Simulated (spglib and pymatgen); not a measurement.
Space group P2₁2₁2₁ (No. 19); a = 5.9338 Å, b = 7.4890 Å, c = 9.0465 Å, α = 90.00°, β = 90.00°, γ = 90.00°

```json
[
 {"atom": "Ca", "site": "4a", "symmetry": "1", "x": "0.5241", "y": "0.1300", "z": "0.1728"},
 {"atom": "Zn", "site": "4a", "symmetry": "1", "x": "0.2424", "y": "0.2364", "z": "0.4938"},
 {"atom": "H", "site": "4a", "symmetry": "1", "x": "0.4790", "y": "0.4924", "z": "0.0191"},
 {"atom": "As", "site": "4a", "symmetry": "1", "x": "0.0165", "y": "0.8749", "z": "0.3241"},
 {"atom": "O", "site": "4a", "symmetry": "1", "x": "0.0077", "y": "0.3933", "z": "0.5719"},
 {"atom": "O", "site": "4a", "symmetry": "1", "x": "0.2561", "y": "0.1054", "z": "0.7099"},
 {"atom": "O", "site": "4a", "symmetry": "1", "x": "0.0111", "y": "0.5520", "z": "0.0570"},
 {"atom": "O", "site": "4a", "symmetry": "1", "x": "0.9088", "y": "0.2053", "z": "0.0608"},
 {"atom": "O", "site": "4a", "symmetry": "1", "x": "0.2321", "y": "0.3471", "z": "0.2673"}
]
```

Primitive lattice vectors (Å):
```
5.9338  0.0000  0.0000
0.0000  7.4890  0.0000
0.0000  0.0000  9.0465
```

### Question
Compute the reciprocal basis b1, b2, b3 (a_i·b_j = 2π δ_ij).

### Answer
rows in 1/Å:
```
1.0589  0.0000  0.0000
0.0000  0.8390  0.0000
0.0000  0.0000  0.6945
```

Zone volume 0.6170 Å⁻³.

### Question
How many irreducible k-points remain of a Γ-centred 4×3×3 mesh, with time reversal?

### Answer
12 of 36.

Coordinates from mp-24018 of the Materials Project (computed, not measured). (spglib and pymatgen; tolerance 0.01 Å.)
